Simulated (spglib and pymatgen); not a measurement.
V₂Pb₃O₈ structure problem

An unreduced description of a crystal follows.

```
V2Pb3O8
1.0
   -4.70767     3.14482     0.00000
   -3.35082     0.00000     6.68455
    1.35685     3.14482     6.68455
O Pb V
8 3 2
Cartesian
 -4.54272   4.06575  10.26774
 -1.42802   2.50026   8.42213
 -3.51861   4.70849   7.80100
 -2.23971   2.50026  11.57029
 -5.80367   2.96959   8.02500
 -3.92858   2.96959   5.28287
 -1.50597   1.56367   5.50687
 -0.48186   0.92093   3.04013
 -3.19072   1.19113   3.31166
 -1.86901   4.01399   5.88474
 -3.15557   0.86917   7.42313
 -4.74965   4.35904   4.66802
 -4.98260   4.35904   8.63985
```

### Question
What is the symmetry of this crystal? Give space group, standard cell and sites.

### Answer
Monoclinic, point group 2, Pearson symbol mS26; the primitive cell holds 13 atoms. Sites, in one of the equivalent choices of origin:

Space group C2 (No. 5); a = 9.4153 Å, b = 6.2896 Å, c = 7.4774 Å, α = 90.00°, β = 116.62°, γ = 90.00°

```json
[
 {"atom": "V", "site": "4c", "symmetry": "1", "x": "0.0934", "y": "0.4963", "z": "0.7971"},
 {"atom": "Pb", "site": "4c", "symmetry": "1", "x": "0.2774", "y": "0.4414", "z": "0.3849"},
 {"atom": "Pb", "site": "2a", "symmetry": "2", "x": "0.0000", "y": "0.9926", "z": "0.0000"},
 {"atom": "O", "site": "4c", "symmetry": "1", "x": "0.2268", "y": "0.4497", "z": "0.0406"},
 {"atom": "O", "site": "4c", "symmetry": "1", "x": "0.2958", "y": "0.0519", "z": "0.3284"},
 {"atom": "O", "site": "4c", "symmetry": "1", "x": "0.0407", "y": "0.7008", "z": "0.2355"},
 {"atom": "O", "site": "4c", "symmetry": "1", "x": "0.0266", "y": "0.2754", "z": "0.2949"}
]
```

Structure: Materials Project mp-19903, relaxed with DFT. Worked out with spglib and pymatgen to 0.01 Å.
